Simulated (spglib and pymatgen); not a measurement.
```cif
data_Ga42Ho8Ni20
_chemical_formula_sum 'Ho8 Ga42 Ni20'
_space_group_name_H-M_alt 'C2/m'
_space_group_IT_number 12
_space_group_name_Hall '-C 2y'
_cell_length_a 20.91093
_cell_length_b 4.06822
_cell_length_c 15.43431
_cell_angle_alpha 90.000
_cell_angle_beta 124.869
_cell_angle_gamma 90.000
loop_
_atom_site_label
_atom_site_type_symbol
_atom_site_symmetry_multiplicity
_atom_site_Wyckoff_symbol
_atom_site_fract_x
_atom_site_fract_y
_atom_site_fract_z
_atom_site_occupancy
Ho1 Ho 4 i 0.23240 0.00000 0.32260 1
Ho2 Ho 4 i 0.11800 0.00000 0.83300 1
Ga1 Ga 4 i 0.11680 0.00000 0.05230 1
Ga2 Ga 4 i 0.00510 0.00000 0.59110 1
Ga3 Ga 4 i 0.11580 0.50000 0.20440 1
Ga4 Ga 4 i 0.20280 0.50000 0.00180 1
Ga5 Ga 4 i 0.20230 0.00000 0.50400 1
Ga6 Ga 4 i 0.37670 0.00000 0.30590 1
Ga7 Ga 4 i 0.39850 0.00000 0.50370 1
Ga8 Ga 4 i 0.25430 0.50000 0.20530 1
Ga9 Ga 4 i 0.06740 0.00000 0.29550 1
Ga10 Ga 2 b 0.00000 0.50000 0.00000 1
Ga11 Ga 4 i 0.45970 0.00000 0.12920 1
Ni1 Ni 4 i 0.49940 0.00000 0.31240 1
Ni2 Ni 4 i 0.02470 0.00000 0.10660 1
Ni3 Ni 4 i 0.34510 0.00000 0.61080 1
Ni4 Ni 4 i 0.13050 0.00000 0.60340 1
Ni5 Ni 4 i 0.24980 0.00000 0.11360 1
```

**Question.** How many optical modes are there at Γ, of which symmetry, and which show in IR and Raman spectra?

**Answer.** Point group 2/m, 35 atoms in the primitive cell, 105 modes. Γ = 34Ag + 17Bg + 18Au + 36Bu. Acoustic: Au + 2Bu. IR active: 17Au + 34Bu. Raman active: 34Ag + 17Bg. Silent: none. (Labels as in phonopy's character tables, standard setting.)

The structure is the DFT-relaxed one (GGA, GGA+U or r2SCAN) of Materials Project entry mp-581730. Analysis: spglib and pymatgen, 0.01 Å.
